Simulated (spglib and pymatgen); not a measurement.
Space group I-4m2 (No. 119); a = 4.116 Å, b = 4.116 Å, c = 10.586 Å, α = 90.00°, β = 90.00°, γ = 90.00°

```
atom  site  symmetry       x       y       z
----  ----  --------  ------  ------  ------
Sm      2a      -4m2  0.0000  0.0000  0.0000
Ga      4e      2mm.  0.0000  0.0000  0.3843
Ga      2c      -4m2  0.0000  0.5000  0.2500
Cu      2d      -4m2  0.5000  0.0000  0.2500
```

Q: Which lines does a powder of this crystal give with Co Kα radiation (λ = 1.79026 Å)?

A: Simulated powder pattern, Co Kα, λ = 1.79026 Å (kinematic, ideal powder, no thermal factors, no anomalous dispersion; the 30 strongest lines at most, above 1 %, up to 2θ = 90°):

```csv
2θ (°),I/Imax (%),hkl
26.99,4.6,(101)
35.82,18,(110)
39.04,66,(103)
39.54,6.5,(004)
41.09,100,(112)
51.56,53,(200)
54.41,8.5,(114)
56.77,32,(105)
59.15,1.2,(211)
66.52,28,(213)
66.87,5.6,(204)
72.78,12,(116)
75.92,17,(220)
78.18,1.6,(107)
80.24,24,(215)
85.13,5.9,(008)
86.90,3.3,(310)
88.85,6.9,(303)
89.17,2.7,(224)
```

The structure is the DFT-relaxed one (GGA, GGA+U or r2SCAN) of Materials Project entry mp-1219014. By spglib and pymatgen, symprec 0.01 Å.
